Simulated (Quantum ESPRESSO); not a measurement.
Worked example: zone-centre phonon calculation of CdSe (F-43m, 2 atoms in the cell) in Quantum ESPRESSO.

Method: LDA (PZ), GBRV 1.5 ultrasoft (LDA) pseudopotentials (plane waves; Quantum ESPRESSO).

```xyz
2
Lattice="-3.0401 0.0000 3.0401 0.0000 3.0401 3.0401 -3.0401 3.0401 0.0000" Properties=species:S:1:pos:R:3 pbc="T T T"
Cd     0.0000     0.0000     0.0000
Se    -1.5201     1.5201     1.5201
```

Reference input (self-consistent single point, DFT, LDA (PZ), plane waves, GBRV 1.5 ultrasoft (LDA) pseudopotentials): ecutwfc = 40 Ry; ecutrho = 200 Ry; occupations = smearing; smearing = fd; degauss = 0.000734986 Ry; potentials = {Cd: cd_lda_v1.uspp.F.UPF, Se: se_lda_v1.uspp.F.UPF}; K_POINTS = automatic 7 7 7 0 0 0; conv_thr = 1e-11 Ry. This run's input differs from it in these lines:

```diff
@@ -15,8 +15,7 @@
    ecutrho = 200,
-   occupations = 'smearing',
-   smearing = 'fd',
-   degauss = 0.000734986,
+   occupations = 'fixed',
+   nbnd = 13,
 /
 &electrons
-   conv_thr = 1.0e-11,
+   conv_thr = 7.3e-13,
 /
```

Step 2 (ph.x):

```fortran
phonons at the zone centre
&inputph
   prefix = 'pwscf',
   outdir = './out',
   tr2_ph = 1.0d-14,
   fildyn = 'dyn.G',
   epsil = .true.,
/
0.0 0.0 0.0
```

Step 3 (dynmat.x):

```fortran
&input
   fildyn = 'dyn.G',
   asr = 'simple',
/
```

Output, abridged:

Output of step 1:

```
     Self-consistent Calculation

     iteration #  1     ecut=    40.00 Ry     beta= 0.70

     Threshold (ethr) on eigenvalues was too large:
     Diagonalizing with lowered threshold

     negative rho (up, down):  2.132E-02 0.000E+00

     total energy              =    -157.74649940 Ry
     estimated scf accuracy    <       0.08846182 Ry

     iteration #  2     ecut=    40.00 Ry     beta= 0.70

     negative rho (up, down):  2.193E-02 0.000E+00

     total energy              =    -157.77578287 Ry
     estimated scf accuracy    <       0.04750803 Ry

     iteration #  3     ecut=    40.00 Ry     beta= 0.70

     negative rho (up, down):  2.207E-02 0.000E+00

     total energy              =    -157.78543856 Ry
     estimated scf accuracy    <       0.00043313 Ry

   [... 7 blocks of this kind left out ...]

     iteration # 11     ecut=    40.00 Ry     beta= 0.70

     negative rho (up, down):  2.211E-02 0.000E+00

     total energy              =    -157.78565294 Ry
     estimated scf accuracy    <          4.2E-11 Ry

     iteration # 12     ecut=    40.00 Ry     beta= 0.70

     negative rho (up, down):  2.211E-02 0.000E+00
     End of self-consistent calculation

     highest occupied, lowest unoccupied level (ev):     5.0199    5.3208

!    total energy              =    -157.78565294 Ry
     estimated scf accuracy    <          6.3E-13 Ry

     convergence has been achieved in  12 iterations

     negative rho (up, down):  2.211E-02 0.000E+00

     Forces acting on atoms (cartesian axes, Ry/au):

     atom    1 type  1   force =     0.00000000   -0.00000000    0.00000000
     atom    2 type  2   force =    -0.00000000    0.00000000   -0.00000000

     Total force =     0.000000     Total SCF correction =     0.000000

     negative rho (up, down):  2.211E-02 0.000E+00
          total   stress  (Ry/bohr**3)                   (kbar)     P=      -18.80
  -0.00012777  -0.00000000  -0.00000000          -18.80       -0.00       -0.00
  -0.00000000  -0.00012777   0.00000000           -0.00      -18.80        0.00
  -0.00000000   0.00000000  -0.00012777           -0.00        0.00      -18.80

   JOB DONE.
```

Output of step 2:

```
     Reading xml data from directory:

     ./out/pwscf.save/

     G-vector sticks info
     --------------------
     sticks:   dense  smooth     PW     G-vecs:    dense   smooth      PW
     Sum         913     733    223                18149    12939    2133

     negative rho (up, down):  2.211E-02 0.000E+00
     Reading collected, re-writing distributed wavefunctions in ./out/

     Number and degeneracy of irreps per q-point
       N         xq(1)         xq(2)         xq(3)   N irreps
       1   0.000000000   0.000000000   0.000000000       2
        3   3

     Calculation of q =    0.0000000   0.0000000   0.0000000

     phonons at the zone centre

     bravais-lattice index     =            2
     lattice parameter (alat)  =      11.4900  a.u.
   [... lines left out ...]
                                                       1.300   1.300

     Mode symmetry, T_d (-43m)  point group:

     Electric field:
     Dielectric constant
     Born effective charges as d Force / d E

     Atomic displacements:
     There are    2 irreducible representations

     Representation     1      3 modes -  To be done

     Representation     2      3 modes -  To be done

     Alpha used in Ewald sum =   2.0000

     negative rho (up, down):  2.211E-02 0.000E+00
     Electric Fields Calculation

      iter #   1   av.it.:   6.6
      thresh= 1.000E-02 alpha_mix =  0.700 |ddv_scf|^2 =  3.768E-08

      iter #   2   av.it.:  16.5
      thresh= 1.941E-05 alpha_mix =  0.700 |ddv_scf|^2 =  1.253E-09

   [... 3 blocks of this kind left out ...]

      iter #   6   av.it.:  15.2
      thresh= 4.080E-08 alpha_mix =  0.700 |ddv_scf|^2 =  3.781E-15

     End of electric fields calculation
          Dielectric constant in cartesian axis

          (      65.232210309       0.000000000       0.000000000 )
          (       0.000000000      65.232210309       0.000000000 )
          (       0.000000000       0.000000000      65.232210309 )

          Effective charges (d Force / dE) in cartesian axis without acoustic sum rule applied (asr)

           atom    1  Cd    Mean Z*:        2.79557
      Ex  (        2.79557       -0.00000        0.00000 )
      Ey  (        0.00000        2.79557        0.00000 )
      Ez  (       -0.00000       -0.00000        2.79557 )
           atom    2  Se    Mean Z*:       -2.99428
      Ex  (       -2.99428        0.00000       -0.00000 )
      Ey  (       -0.00000       -2.99428        0.00000 )
      Ez  (       -0.00000        0.00000       -2.99428 )

          Effective charges Sum: Mean:       -0.19871
   [... lines left out ...]
     freq (    3) =      -0.034444 [THz] =      -1.148916 [cm-1]
     freq (    4) =       4.949088 [THz] =     165.083807 [cm-1]
     freq (    5) =       4.949088 [THz] =     165.083807 [cm-1]
     freq (    6) =       4.949088 [THz] =     165.083807 [cm-1]
 **************************************************************************

     Mode symmetry, T_d (-43m)  point group:

     freq (   1-   3) =         -1.1  [cm-1]   --> T_2  G_15 P_4   I+R
     freq (   4-   6) =        165.1  [cm-1]   --> T_2  G_15 P_4   I+R
   JOB DONE.
```

Output of step 3:

```
     diagonalizing the dynamical matrix ...

 q =      0.00000000     0.00000000     0.00000000
 **************************************************************************
     freq (    1) =      -0.000000 [THz] =      -0.000002 [cm-1]
 (  0.396262   0.000000    -0.579444   0.000000    -0.084977   0.000000   )
 (  0.396262   0.000000    -0.579444   0.000000    -0.084977   0.000000   )
     freq (    2) =      -0.000000 [THz] =      -0.000002 [cm-1]
 (  0.584901   0.000000     0.386412   0.000000     0.092607   0.000000   )
 (  0.584901   0.000000     0.386412   0.000000     0.092607   0.000000   )
     freq (    3) =       0.000000 [THz] =       0.000001 [cm-1]
 (  0.029450   0.000000     0.122187  -0.000000    -0.695847   0.000000   )
 (  0.029450   0.000000     0.122187  -0.000000    -0.695847   0.000000   )
     freq (    4) =       4.949208 [THz] =     165.087803 [cm-1]
 ( -0.000000   0.000000    -0.574835   0.000000     0.000000   0.000000   )
 (  0.000000   0.000000     0.818269   0.000000     0.000000   0.000000   )
     freq
     Polarizability (A^3 units)
     multiply by 0.044621 for Clausius-Mossotti correction
       287.241591    0.000000    0.000000
         0.000000  287.241591    0.000000
         0.000000    0.000000  287.241591

     IR activities are in (D/A)^2/amu units

# mode   [cm-1]    [THz]      IR
    1     -0.00   -0.0000    0.0000
    2     -0.00   -0.0000    0.0000
    3      0.00    0.0000    0.0000
    4    165.09    4.9492    4.1683
    5    165.09    4.9492    4.1683
    6    165.09    4.9492    4.1683

   JOB DONE.
```

The run converged in 12 iterations. 

Summary of the result:
- Free energy E − TS: -2146.7832 eV
- Top of the valence band (on the code's own zero): 5.02 eV
- Gap on the k-point mesh: 0.30 eV
- Pressure: -1.88 GPa
- Zone-centre frequencies (cm⁻¹; negative means imaginary): 0, 0, 0, 165, 165, 165
- ε∞ at this k-point mesh, which may be far from converged in small-gap cells (xx, yy, zz): 65.2, 65.2, 65.2
- Born charges at this mesh (mean of the diagonal, e): Cd 2.89, Se -2.89

The starting cell has typed, rounded lattice constants, without a prior relaxation at this level. Its lattice was rescaled by up to half a per cent. The frequencies listed for the zone centre hold no LO-TO term.
